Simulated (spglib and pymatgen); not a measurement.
Yb(Al₂Fe)₄: a form to analyse

```
CELL_PARAMETERS angstrom
     -4.33594     4.33594     2.51536
      4.33594    -4.33594     2.51536
      4.33594     4.33594    -2.51536
ATOMIC_POSITIONS crystal
  Yb 0.00000 0.00000 0.00000
  Al 0.33812 0.00000 0.33812
  Al 0.66188 0.00000 0.66188
  Al 0.00000 0.66188 0.66188
  Al 0.00000 0.33812 0.33812
  Al 0.27521 0.50000 0.77521
  Al 0.72479 0.50000 0.22479
  Al 0.50000 0.72479 0.22479
  Al 0.50000 0.27521 0.77521
  Fe 0.00000 0.00000 0.50000
  Fe 0.00000 0.50000 0.00000
  Fe 0.50000 0.50000 0.50000
  Fe 0.50000 0.00000 0.00000
```

Question: Give it as an XYZ file.

Answer: 
```xyz
13
Lattice="-4.3359 4.3359 2.5154 4.3359 -4.3359 2.5154 4.3359 4.3359 -2.5154" Properties=species:S:1:pos:R:3 pbc="T T T"
Yb     0.0000     0.0000     0.0000
Al     0.0000     2.9321     0.0000
Al     0.0000     5.7398     0.0000
Al     5.7398     0.0000     0.0000
Al     2.9321     0.0000     0.0000
Al     4.3359     2.3866     0.0000
Al     0.0000     1.9494     2.5154
Al     1.9494     0.0000     2.5154
Al     2.3866     4.3359     0.0000
Fe     2.1680     2.1680    -1.2577
Fe     2.1680    -2.1680     1.2577
Fe     2.1680     2.1680     1.2577
Fe    -2.1680     2.1680     1.2577
```

Structure: Materials Project mp-1104202, relaxed with DFT. Analysis: spglib and pymatgen, 0.01 Å.
